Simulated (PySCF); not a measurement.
Gas-phase reaction: SiCl4 + SiF2 + 2 F = 2 SiCl2F2

Energies from PySCF, thermal terms from the rigid-rotor harmonic-oscillator model, ideal gas at 1 bar. † marks an energy on the PBE0/def2-TZVP geometry and frequencies; other levels use their own. MP2 and CCSD(T) freeze the core. 6-31G* has spherical d functions here. Open shells (unrestricted): F (multiplicity 2, electronic degeneracy 6); the rest are closed-shell singlets. Spin-orbit splitting is ignored; it lowers the true energy and changes the entropy of F. B3LYP is the form with VWN-RPA correlation. MP2 isn't extrapolated to the basis-set limit; its ΔH°(298 K) is -1087.9 kJ in def2-SVP and -1170.8 kJ in def2-TZVPP. CCSD(T) isn't extrapolated to the basis-set limit; its ΔH°(298 K) is -1018.7 kJ in def2-SVP and -1104.4 kJ in def2-TZVPP. The harmonic model lacks anharmonicity and excited electronic states, which grow with temperature; levels with a mode under 35 cm⁻¹ are left out.

ΔH° and ΔS° at 298 K: B3LYP/6-31G* -1094 kJ, -263 J/K; BLYP/def2-TZVP† -1085 kJ, -264 J/K; CCSD(T)/def2-SVP† -1019 kJ, -264 J/K; M06-2X/def2-TZVP† -1131 kJ, -264 J/K; MP2/def2-SVP† -1088 kJ, -264 J/K; PBE/def2-TZVP† -1117 kJ, -264 J/K.

Q: With the heat capacities included, give log10 K (1 bar) at 500, 800, 1000, 2000, 2500 K from B3LYP/6-31G*, BLYP/def2-TZVP†, CCSD(T)/def2-SVP†, M06-2X/def2-TZVP†, MP2/def2-SVP†, PBE/def2-TZVP†.

A: 
| T (K) | B3LYP/6-31G* | BLYP/def2-TZVP† | CCSD(T)/def2-SVP† | M06-2X/def2-TZVP† | MP2/def2-SVP† | PBE/def2-TZVP† |
|---|---|---|---|---|---|---|
| 500 | 100.5 | 99.5 | 92.6 | 104.3 | 99.8 | 102.8 |
| 800 | 57.6 | 56.9 | 52.6 | 60.0 | 57.1 | 59.0 |
| 1000 | 43.3 | 42.8 | 39.3 | 45.2 | 42.9 | 44.4 |
| 2000 | 14.7 | 14.5 | 12.8 | 15.7 | 14.6 | 15.3 |
| 2500 | 9.1 | 8.9 | 7.5 | 9.8 | 8.9 | 9.5 |
